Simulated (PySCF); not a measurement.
Gas-phase reaction: 3 GeF2 + S ⇌ 2 GeF3 + GeS

Method: PySCF energies plus ideal-gas RRHO corrections (1 bar). † marks an energy on the PBE0/def2-TZVP geometry and frequencies; other levels use their own. CCSD(T) freezes the core. 6-31G* has spherical d functions here. Open shells (unrestricted): S (multiplicity 3, electronic degeneracy 9), GeF3 (multiplicity 2); the rest are closed-shell singlets. Spin-orbit splitting is ignored; it lowers the true energy and changes the entropy of S. B3LYP is the form with VWN-RPA correlation. Ge: all electrons, no relativistic terms. GeF3: computed as isolated molecules; such fragments, hydroxides, amides, oligomers or adducts are transient or little studied in the gas. CCSD(T) isn't extrapolated to the basis-set limit; its ΔH°(298 K) is -72.8 kJ in def2-SVP and -86.4 kJ in def2-TZVPP. The harmonic model lacks anharmonicity and excited electronic states, which grow with temperature; levels with a mode under 35 cm⁻¹ are left out.

ΔH° and ΔS° at 298 K: B3LYP/6-31G* -44 kJ, -147 J/K; B3LYP/def2-TZVP† -42 kJ, -148 J/K; BLYP/def2-TZVP† -31 kJ, -148 J/K; CCSD(T)/def2-TZVPP† -86 kJ, -148 J/K.

Q: With the heat capacities included, give log10 K (1 bar) at 500, 600, 1400, 1600, 2000 K from B3LYP/6-31G*, B3LYP/def2-TZVP†, BLYP/def2-TZVP†, CCSD(T)/def2-TZVPP†.

A: 
```csv
T (K),B3LYP/6-31G*,B3LYP/def2-TZVP†,BLYP/def2-TZVP†,CCSD(T)/def2-TZVPP†
500,-3.0,-3.3,-4.5,1.3
600,-3.8,-4.0,-5.0,-0.2
1400,-5.8,-6.0,-6.4,-4.3
1600,-6.0,-6.1,-6.5,-4.7
2000,-6.2,-6.4,-6.7,-5.2
```
